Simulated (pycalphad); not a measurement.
Computed with pycalphad from the COST 507 light-alloy database (1999), at 1 atm. No gas phase is included, though pure Mg would boil below 1650 K. These are 1990s assessments: newer ones move some temperatures and phases. Not assessed as a whole: an extrapolation from subsystems, which can miss ternary compounds. Diffusion is slow at the low end, where real alloys seldom reach equilibrium.

Question: How does the equilibrium phase assembly of Mg-23.59Cu-10.76Cr (wt.%) change on cooling from 1650 K to 350 K?

Answer: 
```json
[
 {"T (K)": "807.9", "phases above": "BCC_A2 + LIQUID", "phases below": "BCC_A2 + HCP_A3 + LIQUID"},
 {"T (K)": "759.7", "phases above": "BCC_A2 + HCP_A3 + LIQUID", "phases below": "BCC_A2 + CUMG2 + HCP_A3"}
]
```
Changes were sought between steps of 25 K, so a narrower field can be missed. At the top of the range, 1650 K, the alloy is not yet fully liquid: it holds LIQUID + BCC_A2.

Database names, with the compositions (at.%) that they take in these runs: CUMG2: Mg 67 Cu 33. BCC_A2 is bcc; HCP_A3 is hcp.
